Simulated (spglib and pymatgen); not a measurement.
## Eu2Mn5Al12 in R-3m

Space group R-3m, hexagonal axes (No. 166); a = b = 9.099 Å, c = 13.108 Å, α = β = 90.00°, γ = 120.00°

```tsv
atom	site	symmetry	x	y	z
Eu	6c	3m	0.0000	0.0000	0.3429
Mn	9d	.2/m	0.5000	0.5000	0.5000
Mn	6c	3m	0.0000	0.0000	0.0976
Al	18f	.2	0.0000	0.2824	0.0000
Al	18h	.m	0.1523	0.3045	0.1836
```

Q: How many optical modes are there at Γ, of which symmetry, and which show in IR and Raman spectra?

A: Point group -3m, 19 atoms in the primitive cell, 57 modes. Γ = 5A1g + 3A2g + 8Eg + 3A1u + 8A2u + 11Eu. Acoustic: A2u + Eu. IR active: 7A2u + 10Eu. Raman active: 5A1g + 8Eg. Silent: 3A2g + 3A1u. (Labels as in phonopy's character tables, standard setting.)

Coordinates from mp-1181563 of the Materials Project (computed, not measured). By spglib and pymatgen, symprec 0.01 Å.
